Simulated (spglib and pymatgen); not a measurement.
A powder of LiMn(CO3)2 is trigonal.

Simulated powder pattern, Fe Kα, λ = 1.93735 Å (kinematic, ideal powder, no thermal factors, no anomalous dispersion; the 18 strongest lines at most, above 1 %, up to 2θ = 90°):

| 2θ (°) | I/Imax (%) |
|---|---|
| 21.71 | 54 |
| 28.36 | 60 |
| 40.38 | 100 |
| 44.25 | 7.7 |
| 46.30 | 11 |
| 48.42 | 8.6 |
| 53.65 | 57 |
| 57.07 | 6.3 |
| 58.67 | 14 |
| 59.88 | 8.6 |
| 67.44 | 18 |
| 67.67 | 24 |
| 69.24 | 5.6 |
| 78.04 | 12 |
| 79.42 | 9.3 |
| 84.89 | 7.2 |
| 88.55 | 12 |
| 88.96 | 7.4 |

Task: Assign Miller indices and find the cell.

Result: Centring R, a = 4.7242 Å, b = 4.7242 Å, c = 15.4324 Å, α = 90.00°, β = 90.00°, γ = 120.00°. Lines: 21.71° (0003), 28.36° (1 0 -1 1), 40.38° (1 0 -1 4), 44.25° (0006), 46.30° (0 1 -1 5), 48.42° (1 1 -2 0), 53.65° (2 -1 -1 3)+(1 1 -2 3), 57.07° (0 2 -2 1), 58.67° (2 0 -2 2), 59.88° (1 0 -1 7), 67.44° (0 1 -1 8), 67.67° (2 -1 -1 6)+(1 1 -2 6), 69.24° (2 0 -2 5), 78.04° (2 1 -3 1)+(3 -1 -2 1), 79.42° (3 -2 -1 2)+(1 2 -3 2), 84.89° (2 1 -3 4)+(3 -1 -2 4), 88.55° (1 1 -2 9)+(2 -1 -1 9), 88.96° (1 2 -3 5)+(3 -2 -1 5). The structure behind the pattern has space group R-3, hexagonal axes (No. 148); the lines alone need not fix it.

The structure is the DFT-relaxed one (GGA, GGA+U or r2SCAN) of Materials Project entry mp-769558. Worked out with spglib and pymatgen to 0.01 Å.
